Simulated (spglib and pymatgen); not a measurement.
```yaml
crystal:
  lattice:
    - [6.81913, 0.00000, 0.00000]
    - [-3.40957, 5.90554, 0.00000]
    - [0.00000, 0.00000, 5.01936]
  atoms:
    - { symbol: Pr, position: [0.33333, 0.66667, 0.75000] }
    - { symbol: Pr, position: [0.66667, 0.33333, 0.25000] }
    - { symbol: Hg, position: [0.16109, 0.32218, 0.25000] }
    - { symbol: Hg, position: [0.83891, 0.67782, 0.75000] }
    - { symbol: Hg, position: [0.83891, 0.16109, 0.75000] }
    - { symbol: Hg, position: [0.16109, 0.83891, 0.25000] }
    - { symbol: Hg, position: [0.67782, 0.83891, 0.25000] }
    - { symbol: Hg, position: [0.32218, 0.16109, 0.75000] }
```

### Question
Convert this structure to an XYZ file.

### Answer

```xyz
8
Lattice="6.8191 0.0000 0.0000 -3.4096 5.9055 0.0000 0.0000 0.0000 5.0194" Properties=species:S:1:pos:R:3 pbc="T T T"
Pr     0.0000     3.9370     3.7645
Pr     3.4096     1.9685     1.2548
Hg     0.0000     1.9026     1.2548
Hg     3.4096     4.0029     3.7645
Hg     5.1714     0.9513     3.7645
Hg    -1.7618     4.9542     1.2548
Hg     1.7618     4.9542     1.2548
Hg     1.6477     0.9513     3.7645
```

The structure is the DFT-relaxed one (GGA, GGA+U or r2SCAN) of Materials Project entry mp-861487. By spglib and pymatgen, symprec 0.01 Å.
